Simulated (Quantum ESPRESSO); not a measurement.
**Quadrupole interaction in Cs2AlTlCl6**

```yaml
crystal:
  lattice:
    - [0.00000, 5.45758, 5.45758]
    - [5.45758, 0.00000, 5.45758]
    - [5.45758, 5.45758, 0.00000]
  atoms:
    - { symbol: Cs, position: [0.75000, 0.75000, 0.75000] }
    - { symbol: Cs, position: [0.25000, 0.25000, 0.25000] }
    - { symbol: Al, position: [0.00000, 0.00000, 0.00000] }
    - { symbol: Tl, position: [0.50000, 0.50000, 0.50000] }
    - { symbol: Cl, position: [0.78413, 0.21587, 0.21587] }
    - { symbol: Cl, position: [0.21587, 0.78413, 0.78413] }
    - { symbol: Cl, position: [0.21587, 0.78413, 0.21587] }
    - { symbol: Cl, position: [0.78413, 0.21587, 0.78413] }
    - { symbol: Cl, position: [0.21587, 0.21587, 0.78413] }
    - { symbol: Cl, position: [0.78413, 0.78413, 0.21587] }
```
The cell comes from the Materials Project (a computed structure). It is Cs2AlTlCl6 in Fm-3m; whether this form has been observed was not checked. Stability against distortions was not tested.

Computed: field gradients by a PBE PAW density (pw.x of a modified build of Quantum ESPRESSO, JTH datasets) with the all-electron reconstruction of Petrilli and co-workers, 25 Ha, k-mesh 4×4×4 through Γ.

```
site                          site symmetry  Vzz (10²¹ V/m²)   η_Q  ∣C_Q∣ (MHz)
----------------------------  -------------  ---------------  ----  -----------
Cs (atoms 1, 2)                        -43m                0     –    0 (¹³³Cs)
Al (atom 3)                            m-3m                0     –     0 (²⁷Al)
Tl (atom 4)                            m-3m                0     –            –
Cl (atoms 5, 6, 7, 8, 9, 10)            4mm            12.03  0.00  23.8 (³⁵Cl)
```

Quadrupole moments taken as inputs (sizes, barn, from the tables of PySCF and pymatgen): ¹³³Cs 0.00343, ²⁷Al 0.1466, ³⁵Cl 0.0817.

Convention: |Vzz| is the largest principal value, η_Q = (Vxx − Vyy)/Vzz, |C_Q| = |eQVzz/h|. Cores are frozen. Against all-electron runs on small test molecules, this scheme's |Vzz| missed by −3 to −9 % on Cl.
